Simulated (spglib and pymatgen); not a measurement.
# Mg2VO4: a form to analyse

Space group I4₁/amd, origin choice 1 (No. 141); a = 5.928 Å, b = 5.928 Å, c = 8.576 Å, α = 90.00°, β = 90.00°, γ = 90.00°

```json
[
 {"atom": "Mg", "site": "8c", "symmetry": ".2/m.", "x": "0.0000", "y": "0.2500", "z": "0.1250"},
 {"atom": "V", "site": "4b", "symmetry": "-4m2", "x": "0.0000", "y": "0.0000", "z": "0.5000"},
 {"atom": "O", "site": "16h", "symmetry": ".m.", "x": "0.2509", "y": "0.0000", "z": "0.1197"}
]
```

Task: List the strongest reflections for neutron radiation (λ = 1.5401 Å).

Result: Simulated powder pattern, neutron, λ = 1.5401 Å (kinematic, ideal powder, no thermal factors, coherent scattering alone; the 30 strongest lines at most, above 1 %, up to 2θ = 90°):

```
2θ (°)  I/Imax (%)          hkl
------  ----------  -----------
18.17           29        (101)
34.80          3.6        (103)
35.40           14        (211)
36.82           33        (202)
42.10           49        (004)
43.11           96        (220)
46.67          5.9        (213)
47.14          5.4        (301)
55.73          5.1        (105)
56.55          1.8        (303)
56.96          5.7        (321)
61.83          100        (224)
62.61           50        (400)
64.65          9.8        (215)
65.41          3.1        (323)
65.78          5.8        (411)
72.95          3.7        (305)
73.47           10        (206)
73.67          2.1        (413)
74.89           21        (422)
78.34           77        (404)
80.90          6.9        (325)
81.94          6.9  (431)+(501)
88.67          5.6        (415)
89.36          2.7  (433)+(503)
89.70          3.9        (521)
```

The structure is the DFT-relaxed one (GGA, GGA+U or r2SCAN) of Materials Project entry mp-30545. (spglib and pymatgen; tolerance 0.01 Å.)
